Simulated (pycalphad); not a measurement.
CALPHAD calculation (pycalphad, COST 507 light-alloy database (1999)), 1 atm. The database dates from 1999; later assessments differ in places, in temperatures and in the compounds included. Amounts are mole fractions of atoms. Kinetics are ignored, which matters at the lower temperatures.

**Question.** Give the equilibrium state of Mg-5.51Zn-1.54Cu (at.%) at 375 K.

**Answer.** HCP_A3, fraction 0.898, with 0.26 Zn, <0.01 Cu at.%; LAVES_C36, fraction 0.102, with 51.6 Zn, 15.1 Cu at.%.

**Question.** Give the equilibrium state of Mg-5.51Zn-1.54Cu (at.%) at 825 K.

**Answer.** LIQUID, fraction 0.578, with 9.0 Zn, 2.7 Cu at.%; HCP_A3, fraction 0.422, with 0.74 Zn, 0.01 Cu at.%.

Database names, with the compositions (at.%) that they take in these runs: LAVES_C36: Zn 49-52 Mg 33 Cu 15-17. HCP_A3 is hcp.
